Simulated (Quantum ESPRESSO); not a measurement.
A self-consistent single point of CdF2 (I4mm, 3 atoms in the cell) with Quantum ESPRESSO.

Level of theory: PBEsol, GBRV 1.5 ultrasoft (PBESOL) pseudopotentials (plane waves; Quantum ESPRESSO).

```
CdF2
1.0
    0.00000     2.68691     2.68691
    2.68691     0.00000     2.68691
    2.68691     2.68691     0.00000
Cd F
1 2
Direct
  0.00930   0.00930   0.99070
  0.25000   0.25000   0.25000
  0.75000   0.75000   0.75000
```

Reference input (self-consistent single point, DFT, PBEsol, plane waves, GBRV 1.5 ultrasoft (PBESOL) pseudopotentials): ecutwfc = 40 Ry; ecutrho = 200 Ry; occupations = smearing; smearing = fd; degauss = 0.00147 Ry; potentials = {Cd: cd_pbesol_v1.uspp.F.UPF, F: f_pbesol_v1.4.uspp.F.UPF}; K_POINTS = automatic 8 8 8 0 0 0; conv_thr = 1e-09 Ry. This run's input differs from it in these lines:

```diff
@@ -33,3 +33,3 @@
 K_POINTS automatic
-8 8 8  0 0 0
+19 19 19  1 1 1
```

Log, with long lists cut:

```
     Self-consistent Calculation

     iteration #  1     ecut=    40.00 Ry     beta= 0.70

     Threshold (ethr) on eigenvalues was too large:
     Diagonalizing with lowered threshold

     negative rho (up, down):  1.985E-02 0.000E+00

     total energy              =    -211.63543650 Ry
     estimated scf accuracy    <       0.09177431 Ry

     iteration #  2     ecut=    40.00 Ry     beta= 0.70

     negative rho (up, down):  2.008E-02 0.000E+00

     total energy              =    -211.65109486 Ry
     estimated scf accuracy    <       0.09291392 Ry

     iteration #  3     ecut=    40.00 Ry     beta= 0.70

     negative rho (up, down):  2.013E-02 0.000E+00

     total energy              =    -211.67060539 Ry
     estimated scf accuracy    <       0.00116341 Ry

   [... 3 blocks of this kind left out ...]

     iteration #  7     ecut=    40.00 Ry     beta= 0.70

     negative rho (up, down):  2.016E-02 0.000E+00

     total energy              =    -211.67076146 Ry
     estimated scf accuracy    <          1.9E-09 Ry

     iteration #  8     ecut=    40.00 Ry     beta= 0.70

     negative rho (up, down):  2.016E-02 0.000E+00
     End of self-consistent calculation

     Number of k-points >= 100: set verbosity='high' to print the bands.

     the Fermi energy is     6.0689 ev

!    total energy              =    -211.67076147 Ry
     estimated scf accuracy    <          3.1E-10 Ry
     smearing contrib. (-TS)   =       0.00000000 Ry
     internal energy E=F+TS    =    -211.67076147 Ry

     convergence has been achieved in   8 iterations

     negative rho (up, down):  2.016E-02 0.000E+00

     Forces acting on atoms (cartesian axes, Ry/au):

     atom    1 type  1   force =     0.00000000    0.00000000   -0.01034885
     atom    2 type  2   force =     0.00000000    0.00000000    0.00517443
     atom    3 type  2   force =     0.00000000    0.00000000    0.00517443

     Total force =     0.012675     Total SCF correction =     0.000102

     negative rho (up, down):  2.016E-02 0.000E+00
          total   stress  (Ry/bohr**3)                   (kbar)     P=        7.06
   0.00005047  -0.00000000   0.00000000            7.42       -0.00        0.00
  -0.00000000   0.00005047   0.00000000           -0.00        7.42        0.00
   0.00000000   0.00000000   0.00004304            0.00        0.00        6.33

   JOB DONE.
```

The run converged in 8 iterations. Against the reference run the free energy is nearly the same (within 1 meV/atom), the pressure hardly changes (0.70 to 0.71 GPa), the largest force stays at 0.266 eV/Å and the gap on the mesh goes from 2.918 to 2.951 eV.

The starting cell has typed, rounded lattice constants, without a prior relaxation at this level. Its lattice was rescaled by up to half a per cent. One atom was moved a little off its site on purpose. The shifted mesh does not hold Γ, so a gap read on it misses any band edge there.

Cost on one core of a shared machine: roughly 8 min.
